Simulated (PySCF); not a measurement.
Gas-phase reaction: SnF4 + 2 ICl → SnI2 + 4 F + Cl2

Method: PySCF energies plus ideal-gas RRHO corrections (1 bar). † marks an energy on the PBE0/def2-TZVP geometry and frequencies. Open shells (unrestricted): F (multiplicity 2); the rest are closed-shell singlets. Spin-orbit splitting is ignored; it lowers the true energy and changes the entropy of F. I, Sn: scalar-relativistic def2 core potential, no spin-orbit coupling.

HF/def2-TZVP† gives ΔH°(298 K) = 801 kJ.

Question: What do ωB97M-V/def2-TZVP†, r2SCAN/def2-TZVP†, PBE/def2-TZVP† give?

Answer: ωB97M-V/def2-TZVP†: 1327 kJ; r2SCAN/def2-TZVP†: 1323 kJ; PBE/def2-TZVP†: 1374 kJ. For scale, ΔH°(298 K) is 801 kJ at this level, 1327 kJ at ωB97M-V/def2-TZVP†, and runs from 801 to 1624 kJ over the 18 levels computed.
